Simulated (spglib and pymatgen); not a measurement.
Film: DyPdPb, P-62m (No. 189), a = b = 7.7421 Å, c = 3.9131 Å, α = β = 90.00°, γ = 120.00°.

Substrate: Si, Fd-3m, origin choice 1 (No. 227), a = b = c = 5.4437 Å, α = β = γ = 90.00°; face (001).

Question: How well do low-index faces of DyPdPb match Si (001)? Give a small common cell within about 3 % in length and 1 % in angle.

Answer: This is not unique; one that fits is lattice matching after Zur and McGill, cells up to 250 Å², about 3 % in length and 1 % in angle, strain as put on the film; geometry alone, chemistry at the interface ignored.

```json
[
 {"film face": "(001)", "film meshes": "4", "substrate meshes": "14", "area (Å²)": "207.4", "side 1 (Å)": "7.70", "side 2 (Å)": "26.94", "angle (°)": "90.0", "strain 1 (%)": "-0.6", "strain 2 (%)": "+0.5"},
 {"film face": "(100)", "film meshes": "1", "substrate meshes": "2", "area (Å²)": "29.6", "side 1 (Å)": "3.85", "side 2 (Å)": "7.70", "angle (°)": "90.0", "strain 1 (%)": "-1.6", "strain 2 (%)": "-0.6"},
 {"film face": "(110)", "film meshes": "2", "substrate meshes": "7", "area (Å²)": "103.7", "side 1 (Å)": "3.85", "side 2 (Å)": "26.94", "angle (°)": "90.0", "strain 1 (%)": "-1.6", "strain 2 (%)": "+0.5"},
 {"film face": "(101)", "film meshes": "1", "substrate meshes": "4", "area (Å²)": "59.3", "side 1 (Å)": "7.70", "side 2 (Å)": "8.61", "angle (°)": "63.4", "strain 1 (%)": "-0.6", "strain 2 (%)": "-0.8"}
]
```

Si: Structure: Materials Project mp-149, relaxed with DFT.

Structure: Materials Project mp-1080454, relaxed with DFT. (spglib and pymatgen; tolerance 0.01 Å.)
